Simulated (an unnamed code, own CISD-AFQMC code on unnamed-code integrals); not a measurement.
C2S, SMILES `[C]=C=S` (lower triplet) (charge 0, multiplicity 3). The linear singlet lies higher and needs more than one determinant, so no gap is given.

Cartesian coordinates (Å):
SMILES: [C]=C=S
```xyz
3

C     -1.3946     0.0071     0.0000
C     -0.0861    -0.0123     0.0000
S      1.4792    -0.0335     0.0000
```
Charge 0, spin multiplicity 3.

Frozen-core correlation energies in cc-pVTZ at a geometry from B3LYP-D3(BJ)/def2-TZVP, on an HF energy of -473.16533 Ha (<S^2> = 2.13). Wave-function levels are from the unnamed code, the walk from an own CISD-AFQMC code on the unnamed code integrals (time step 0.005/Ha, trial state from CCSD amplitudes, largest double 0.08).

| level | correlation energy (mHa) |
|---|---|
| MP2 | -401.6 |
| CCSD | -432.5 |
| CCSD(T) | -458.7 |

**Question.** What correlation energy does phaseless AFQMC give, and where does it lie among these levels?

**Answer.** -460.5 ± 0.4 mHa (one standard error). AFQMC minus each level: MP2 -58.9 mHa, CCSD -28.0 mHa, CCSD(T) -1.8 mHa. The trial state is poor here (a large double or spin contamination), so the constraint can bias the walk beyond its error bar.
